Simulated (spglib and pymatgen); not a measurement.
## ZnPS$_{3}$ in C2/m

Space group C2/m (No. 12); a = 6.0108 Å, b = 10.4102 Å, c = 7.4926 Å, α = 90.00°, β = 105.37°, γ = 90.00°

```json
[
 {"atom": "Zn", "site": "4g", "symmetry": "2", "x": "0.0000", "y": "0.3330", "z": "0.0000"},
 {"atom": "P", "site": "4i", "symmetry": "m", "x": "0.0507", "y": "0.0000", "z": "0.1530"},
 {"atom": "S", "site": "8j", "symmetry": "1", "x": "0.2384", "y": "0.1645", "z": "0.2238"},
 {"atom": "S", "site": "4i", "symmetry": "m", "x": "0.2450", "y": "0.5000", "z": "0.2236"}
]
```

Q: Generate every atomic position in the conventional cell.

A: 20 atoms, in fractional coordinates:

```tsv
atom	x	y	z
Zn	0.0000	0.3330	0.0000
Zn	0.0000	0.6670	0.0000
Zn	0.5000	0.1670	0.0000
Zn	0.5000	0.8330	0.0000
P	0.0507	0.0000	0.1530
P	0.4493	0.5000	0.8470
P	0.5507	0.5000	0.1530
P	0.9493	0.0000	0.8470
S	0.2384	0.1645	0.2238
S	0.2384	0.8355	0.2238
S	0.2616	0.3355	0.7762
S	0.2616	0.6645	0.7762
S	0.7384	0.3355	0.2238
S	0.7384	0.6645	0.2238
S	0.7616	0.1645	0.7762
S	0.7616	0.8355	0.7762
S	0.2450	0.5000	0.2236
S	0.2550	0.0000	0.7764
S	0.7450	0.0000	0.2236
S	0.7550	0.5000	0.7764
```

The structure is the DFT-relaxed one (GGA, GGA+U or r2SCAN) of Materials Project entry mp-3342. By spglib and pymatgen, symprec 0.01 Å.
